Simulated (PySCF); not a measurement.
Gas-phase reaction: 2 BI₃ + 3 O = 3 I₂ + B₂O₃

Computed with PySCF (xtb for GFN2) and rigid-rotor harmonic-oscillator thermochemistry at 1 bar. † marks an energy on the PBE0/def2-TZVP geometry and frequencies; other levels use their own. CCSD(T) freezes the core. Open shells (unrestricted): O (multiplicity 3); the rest are closed-shell singlets. GFN2 has no spin-polarisation term. Spin-orbit splitting is ignored; it lowers the true energy and changes the entropy of O. I: scalar-relativistic def2 core potential, no spin-orbit coupling. CCSD(T) isn't extrapolated to the basis-set limit. Warning, point group unlike the PBE0 one: B₂O₃ (GFN2-xTB).

GFN2-xTB gives ΔH°(298 K) = -2641 kJ.

What do CCSD(T)/def2-TZVPP†, PBE0/def2-TZVP, BLYP/def2-TZVP† give?

CCSD(T)/def2-TZVPP†: -1308 kJ; PBE0/def2-TZVP: -1376 kJ; BLYP/def2-TZVP†: -1539 kJ. For scale, ΔH°(298 K) is -2641 kJ at this level, -1423 kJ at ωB97M-V/def2-TZVP†, and runs from -2641 to -849 kJ over the 18 levels computed († marks an energy on the PBE0/def2-TZVP geometry).
